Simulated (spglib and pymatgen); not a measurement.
# CsDy(WO4)2: a form to analyse

Space group C2/c (No. 15); a = 10.998 Å, b = 10.772 Å, c = 7.588 Å, α = γ = 90.00°, β = 130.21°

```json
[
 {"atom": "Cs", "site": "4e", "symmetry": "2", "x": "0.0000", "y": "0.1980", "z": "0.7500"},
 {"atom": "Dy", "site": "4e", "symmetry": "2", "x": "0.0000", "y": "0.2219", "z": "0.2500"},
 {"atom": "W", "site": "8f", "symmetry": "1", "x": "0.1918", "y": "0.4944", "z": "0.2169"},
 {"atom": "O", "site": "8f", "symmetry": "1", "x": "0.3159", "y": "0.0633", "z": "0.0657"},
 {"atom": "O", "site": "8f", "symmetry": "1", "x": "0.2143", "y": "0.1536", "z": "0.6234"},
 {"atom": "O", "site": "8f", "symmetry": "1", "x": "0.0173", "y": "0.3904", "z": "0.4616"},
 {"atom": "O", "site": "8f", "symmetry": "1", "x": "0.1384", "y": "0.0868", "z": "0.2058"}
]
```

List the strongest reflections for Mo Kα radiation (λ = 0.71073 Å).

Simulated powder pattern, Mo Kα, λ = 0.71073 Å (kinematic, ideal powder, no thermal factors, no anomalous dispersion; the 30 strongest lines at most, above 1 %, up to 2θ = 45°):

| 2θ (°) | d (Å) | I/Imax (%) | hkl |
|---|---|---|---|
| 6.15 | 6.623 | 9.6 | (110) |
| 7.57 | 5.386 | 11 | (020) |
| 12.32 | 3.312 | 95 | (220) |
| 12.36 | 3.302 | 34 | (130) |
| 12.65 | 3.225 | 27 | (-3 1 2) |
| 13.17 | 3.098 | 100 | (-2 2 2) |
| 14.09 | 2.897 | 44 | (002) |
| 14.93 | 2.735 | 20 | (-4 0 2) |
| 15.07 | 2.709 | 27 | (310) |
| 15.17 | 2.693 | 20 | (040) |
| 19.05 | 2.147 | 7.5 | (-5 1 2) |
| 20.76 | 1.972 | 23 | (042) |
| 21.04 | 1.946 | 20 | (132) |
| 21.35 | 1.919 | 10 | (-4 4 2) |
| 21.63 | 1.894 | 14 | (-4 0 4) |
| 21.90 | 1.871 | 22 | (-5 3 2) |
| 22.56 | 1.817 | 18 | (-3 5 2) |
| 23.06 | 1.778 | 11 | (222) |
| 24.03 | 1.707 | 22 | (350) |
| 24.46 | 1.677 | 24 | (-2 2 4) |
| 25.23 | 1.627 | 12 | (-5 3 4) |
| 25.31 | 1.622 | 7.4 | (-2 6 2) |
| 26.45 | 1.553 | 7.9 | (312) |
| 26.52 | 1.549 | 9.7 | (-4 4 4) |
| 27.01 | 1.521 | 14 | (530) |
| 27.17 | 1.513 | 10 | (-7 1 4) |
| 32.53 | 1.269 | 14 | (352)+(-2 8 2) |
| 32.78 | 1.259 | 9.6 | (-5 7 2) |
| 32.94 | 1.254 | 6.9 | (-8 2 2) |
| 33.13 | 1.246 | 8.0 | (-7 5 4) |

The structure is the DFT-relaxed one (GGA, GGA+U or r2SCAN) of Materials Project entry mp-1213681. Analysis: spglib and pymatgen, 0.01 Å.
